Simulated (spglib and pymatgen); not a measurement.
Total pair distribution g(r) of the ideal crystal, all pairs weighted alike, broadened by a Gaussian of σ = 0.08 Å:

```
r (Å) | g(r)
      2.1 |  0.00
      2.2 | # 0.14
      2.3 | ########## 1.73
      2.4 | ############################## 5.03
      2.5 | ##################### 3.55
      2.6 | #### 0.65
      2.7 | ## 0.41
      2.8 | ########## 1.70
      2.9 | ########## 1.63
      3.0 | ##### 0.79
      3.1 | ############ 1.95
      3.2 | ########## 1.67
      3.3 | ## 0.30
      3.4 |  0.01
      3.5 |  0.00
      3.6 |  0.00
      3.7 |  0.04
      3.8 | ## 0.37
      3.9 | #### 0.71
      4.0 | ## 0.32
      4.1 | #### 0.59
      4.2 | ############### 2.51
      4.3 | ############## 2.41
      4.4 | ### 0.54
      4.5 | ### 0.48
      4.6 | ######### 1.53
      4.7 | ############ 1.96
      4.8 | ############# 2.14
      4.9 | ############# 2.16
      5.0 | ###### 1.09
      5.1 | # 0.16
      5.2 |  0.01
      5.3 |  0.08
      5.4 | #### 0.73
      5.5 | ######### 1.46
      5.6 | ##### 0.88
      5.7 | ###### 0.94
      5.8 | ##### 0.88
      5.9 | ### 0.46
      6.0 | #### 0.61
```

Question: Pick the candidate that matches the pair distribution.
A. NiO, Fm-3m (No. 225), a = b = c = 4.1863 Å, α = β = γ = 90.00°
B. EuNi5, P6/mmm (No. 191), a = b = 4.9373 Å, c = 3.8955 Å, α = β = 90.00°, γ = 120.00°
C. SiNi3, Pm-3m (No. 221), a = b = c = 3.4637 Å, α = β = γ = 90.00°
D. EuS, Fm-3m (No. 225), a = b = c = 5.8825 Å, α = β = γ = 90.00°

Answer: B, EuNi5, P6/mmm (No. 191), a = b = 4.9373 Å, c = 3.8955 Å, α = β = 90.00°, γ = 120.00°

Other candidates: NiO, DFT-relaxed, Materials Project mp-19009; EuS, DFT-relaxed, Materials Project mp-20587; SiNi3, DFT-relaxed, Materials Project mp-828.

Coordinates from mp-22311 of the Materials Project (computed, not measured). Worked out with spglib and pymatgen to 0.01 Å.
